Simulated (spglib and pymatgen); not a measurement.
Film: Sm3Hg, P6₃/mmc (No. 194), a = b = 6.9991 Å, c = 5.4753 Å, α = β = 90.00°, γ = 120.00°.

Substrate: Si, Fd-3m, origin choice 1 (No. 227), a = b = c = 5.4437 Å, α = β = γ = 90.00°; face (110).

Problem. How well do low-index faces of Sm3Hg match Si (110)? Give a small common cell within about 3 % in length and 1 % in angle.

Solution. Several could match; the one computed here: lattice matching after Zur and McGill, cells up to 250 Å², about 3 % in length and 1 % in angle, strain as put on the film; geometry alone, chemistry at the interface ignored.

| film face | film meshes | substrate meshes | area (Å²) | side 1 (Å) | side 2 (Å) | angle (°) | strain 1 (%) | strain 2 (%) |
|---|---|---|---|---|---|---|---|---|
| (001) | none | – | – | – | – | – | – | – |
| (100) | 5 | 9 | 188.6 | 5.44 | 34.64 | 90.0 | -0.6 | -1.0 |
| (110) | none | – | – | – | – | – | – | – |
| (101) | none | – | – | – | – | – | – | – |

Si: The structure is the DFT-relaxed one (GGA, GGA+U or r2SCAN) of Materials Project entry mp-149.

Coordinates from mp-980429 of the Materials Project (computed, not measured). Analysis: spglib and pymatgen, 0.01 Å.
